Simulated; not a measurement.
C₄H₅ClSi, SMILES C=CC#C[SiH2]Cl. Atoms are numbered in the order given.

```xyz
11

C     -3.4509    -0.9195     1.0668
C     -2.6133    -1.4809     0.1779
C     -1.3102    -0.9916    -0.1151
C     -0.1868    -0.5874    -0.3815
Si     1.4829     0.0243    -0.7689
Cl     1.9065     1.7005     0.3878
H     -3.1686    -0.0276     1.6318
H     -4.4409    -1.3450     1.2465
H     -2.9266    -2.3761    -0.3734
H      2.4923    -1.0190    -0.4583
H      1.5627     0.4169    -2.1983
```

The structure is a stationary point at B3LYP-D3(BJ)/def2-SVP. The structure was generated by enumeration, and PubChem lists no compound with its InChIKey, so it may never have been made.

Two levels are set side by side: PBE-D3(BJ)/def2-SVP and B3LYP-D3(BJ)/def2-SVP. Each level has its own optimised geometry; the coordinates shown are those of the second. Differences are taken from unrounded values.

```csv
quantity,B3LYP-D3(BJ),PBE-D3(BJ),PBE-D3(BJ) minus B3LYP-D3(BJ)
mean bond length (Å),1.414,1.422,0.008
bond C1–C2 (Å),1.344,1.354,0.010
bond C2–C3 (Å),1.422,1.419,-0.003
bond C3–C4 (Å),1.223,1.236,0.013
bond C4–Si5 (Å),1.820,1.823,0.003
bond Si5–Cl6 (Å),2.080,2.084,0.003
bond C1–H7 (Å),1.093,1.101,0.008
bond C1–H8 (Å),1.092,1.100,0.008
bond C2–H9 (Å),1.097,1.106,0.009
bond Si5–H10 (Å),1.485,1.499,0.014
bond Si5–H11 (Å),1.485,1.499,0.014
```

GGA bonds tend to be longer and softer than those of functionals with exact exchange. Differences between two approximate levels are no errors against the true value.
